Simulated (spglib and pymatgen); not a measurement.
Space group Pnma (No. 62); a = 9.0663 Å, b = 3.8548 Å, c = 14.4328 Å, α = 90.00°, β = 90.00°, γ = 90.00°

```json
[
 {"atom": "Sn", "site": "4c", "symmetry": ".m.", "x": "0.1637", "y": "0.2500", "z": "0.0511"},
 {"atom": "Pb", "site": "4c", "symmetry": ".m.", "x": "0.0109", "y": "0.2500", "z": "0.6688"},
 {"atom": "S", "site": "4c", "symmetry": ".m.", "x": "0.0183", "y": "0.2500", "z": "0.8966"},
 {"atom": "S", "site": "4c", "symmetry": ".m.", "x": "0.1648", "y": "0.2500", "z": "0.4948"},
 {"atom": "S", "site": "4c", "symmetry": ".m.", "x": "0.2795", "y": "0.2500", "z": "0.2097"}
]
```

**Question.** List all atoms of the conventional cell.

**Answer.** 20 atoms, in fractional coordinates:

| atom | x | y | z |
|---|---|---|---|
| Sn | 0.1637 | 0.2500 | 0.0511 |
| Sn | 0.3363 | 0.7500 | 0.5511 |
| Sn | 0.6637 | 0.2500 | 0.4489 |
| Sn | 0.8363 | 0.7500 | 0.9489 |
| Pb | 0.0109 | 0.2500 | 0.6688 |
| Pb | 0.4891 | 0.7500 | 0.1688 |
| Pb | 0.5109 | 0.2500 | 0.8312 |
| Pb | 0.9891 | 0.7500 | 0.3312 |
| S | 0.0183 | 0.2500 | 0.8966 |
| S | 0.4817 | 0.7500 | 0.3966 |
| S | 0.5183 | 0.2500 | 0.6034 |
| S | 0.9817 | 0.7500 | 0.1034 |
| S | 0.1648 | 0.2500 | 0.4948 |
| S | 0.3352 | 0.7500 | 0.9948 |
| S | 0.6648 | 0.2500 | 0.0052 |
| S | 0.8352 | 0.7500 | 0.5052 |
| S | 0.2205 | 0.7500 | 0.7097 |
| S | 0.2795 | 0.2500 | 0.2097 |
| S | 0.7205 | 0.7500 | 0.7903 |
| S | 0.7795 | 0.2500 | 0.2903 |

Coordinates from mp-1188095 of the Materials Project (computed, not measured). Analysis: spglib and pymatgen, 0.01 Å.
